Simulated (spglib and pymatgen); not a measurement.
DyGa2Cu3 structure problem

Space group P6/mmm (No. 191); a = 5.255 Å, b = 5.255 Å, c = 4.016 Å, α = 90.00°, β = 90.00°, γ = 120.00°

```
atom  site  symmetry       x       y       z
----  ----  --------  ------  ------  ------
Dy      1a     6/mmm  0.0000  0.0000  0.0000
Ga      2c      -6m2  0.3333  0.6667  0.0000
Cu      3g       mmm  0.5000  0.5000  0.5000
```

List the spots of the zero-order Laue zone for the beam along [210].

one of each Friedel pair, out to 1.00 1/Å (kinematic intensities, thin crystal, no double diffraction; above 0.5 % of the strongest):

| hkl | g (1/Å) | d (Å) | I (%) |
|---|---|---|---|
| 001 | 0.249 | 4.016 | 10 |
| 1 -2 0 | 0.381 | 2.627 | 30 |
| 1 -2 1 | 0.455 | 2.199 | 60 |
| 1 -2 -1 | 0.455 | 2.199 | 60 |
| 002 | 0.498 | 2.008 | 100 |
| 1 -2 2 | 0.627 | 1.595 | 12 |
| 1 -2 -2 | 0.627 | 1.595 | 12 |
| 003 | 0.747 | 1.339 | 0.9 |
| 2 -4 0 | 0.761 | 1.314 | 47 |
| 2 -4 1 | 0.801 | 1.249 | 0.8 |
| 2 -4 -1 | 0.801 | 1.249 | 0.8 |
| 1 -2 3 | 0.838 | 1.193 | 19 |
| 1 -2 -3 | 0.838 | 1.193 | 19 |
| 2 -4 2 | 0.910 | 1.099 | 32 |
| 2 -4 -2 | 0.910 | 1.099 | 32 |
| 004 | 0.996 | 1.004 | 26 |

The structure is the DFT-relaxed one (GGA, GGA+U or r2SCAN) of Materials Project entry mp-568354. By spglib and pymatgen, symprec 0.01 Å.
